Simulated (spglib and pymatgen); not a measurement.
Space group Fm-3m (No. 225); a = b = c = 8.3881 Å, α = β = γ = 90.00°

```json
[
 {"atom": "Ba", "site": "8c", "symmetry": "-43m", "x": "0.2500", "y": "0.2500", "z": "0.2500"},
 {"atom": "Tm", "site": "4b", "symmetry": "m-3m", "x": "0.5000", "y": "0.5000", "z": "0.5000"},
 {"atom": "Ru", "site": "4a", "symmetry": "m-3m", "x": "0.0000", "y": "0.0000", "z": "0.0000"},
 {"atom": "O", "site": "24e", "symmetry": "4m.m", "x": "0.0000", "y": "0.0000", "z": "0.2371"}
]
```

Task: List all atoms of the conventional cell.

Result: 40 atoms, in fractional coordinates:

| atom | x | y | z |
|---|---|---|---|
| Ba | 0.2500 | 0.2500 | 0.2500 |
| Ba | 0.2500 | 0.2500 | 0.7500 |
| Ba | 0.2500 | 0.7500 | 0.2500 |
| Ba | 0.2500 | 0.7500 | 0.7500 |
| Ba | 0.7500 | 0.2500 | 0.2500 |
| Ba | 0.7500 | 0.2500 | 0.7500 |
| Ba | 0.7500 | 0.7500 | 0.2500 |
| Ba | 0.7500 | 0.7500 | 0.7500 |
| Tm | 0.0000 | 0.0000 | 0.5000 |
| Tm | 0.0000 | 0.5000 | 0.0000 |
| Tm | 0.5000 | 0.0000 | 0.0000 |
| Tm | 0.5000 | 0.5000 | 0.5000 |
| Ru | 0.0000 | 0.0000 | 0.0000 |
| Ru | 0.0000 | 0.5000 | 0.5000 |
| Ru | 0.5000 | 0.0000 | 0.5000 |
| Ru | 0.5000 | 0.5000 | 0.0000 |
| O | 0.0000 | 0.0000 | 0.2371 |
| O | 0.0000 | 0.0000 | 0.7629 |
| O | 0.0000 | 0.2371 | 0.0000 |
| O | 0.0000 | 0.2629 | 0.5000 |
| O | 0.0000 | 0.5000 | 0.2629 |
| O | 0.0000 | 0.5000 | 0.7371 |
| O | 0.0000 | 0.7371 | 0.5000 |
| O | 0.0000 | 0.7629 | 0.0000 |
| O | 0.2371 | 0.0000 | 0.0000 |
| O | 0.2371 | 0.5000 | 0.5000 |
| O | 0.2629 | 0.0000 | 0.5000 |
| O | 0.2629 | 0.5000 | 0.0000 |
| O | 0.5000 | 0.0000 | 0.2629 |
| O | 0.5000 | 0.0000 | 0.7371 |
| O | 0.5000 | 0.2371 | 0.5000 |
| O | 0.5000 | 0.2629 | 0.0000 |
| O | 0.5000 | 0.5000 | 0.2371 |
| O | 0.5000 | 0.5000 | 0.7629 |
| O | 0.5000 | 0.7371 | 0.0000 |
| O | 0.5000 | 0.7629 | 0.5000 |
| O | 0.7371 | 0.0000 | 0.5000 |
| O | 0.7371 | 0.5000 | 0.0000 |
| O | 0.7629 | 0.0000 | 0.0000 |
| O | 0.7629 | 0.5000 | 0.5000 |

Coordinates from mp-12729 of the Materials Project (computed, not measured). Worked out with spglib and pymatgen to 0.01 Å.
